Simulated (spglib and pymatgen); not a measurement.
# Cs₂NaInH₆: a form to analyse

An unreduced description of a crystal follows.

```yaml
crystal:
  lattice:
    - [-9.97344, 2.94029, -3.08396]
    - [5.95303, 1.49266, 1.24176]
    - [-1.38569, -3.37231, -5.09077]
  atoms:
    - { symbol: Cs, position: [0.53915, 0.35897, 0.43757] }
    - { symbol: Cs, position: [0.03915, 0.85897, 0.93757] }
    - { symbol: H, position: [0.56613, 0.88595, 0.96455] }
    - { symbol: H, position: [0.01217, 0.33199, 0.96455] }
    - { symbol: H, position: [0.01217, 0.77803, 0.41059] }
    - { symbol: H, position: [0.56613, 0.88595, 0.41059] }
    - { symbol: H, position: [0.01217, 0.33199, 0.41059] }
    - { symbol: H, position: [0.56613, 0.43991, 0.96455] }
    - { symbol: In, position: [0.78915, 0.10897, 0.18757] }
    - { symbol: Na, position: [0.28915, 0.60897, 0.68757] }
```

Q: Determine the space group and list the independent atoms.

A: Cubic, point group m-3m, Pearson symbol cF40; the primitive cell holds 10 atoms. Sites, in one of the equivalent choices of origin:

Space group Fm-3m (No. 225); a = b = c = 8.855 Å, α = β = γ = 90.00°

```csv
atom,site,symmetry,x,y,z
Cs,8c,-43m,0.2500,0.2500,0.2500
Na,4b,m-3m,0.5000,0.5000,0.5000
In,4a,m-3m,0.0000,0.0000,0.0000
H,24e,4m.m,0.0000,0.0000,0.2230
```

Structure: Materials Project mp-989610, relaxed with DFT. Worked out with spglib and pymatgen to 0.01 Å.
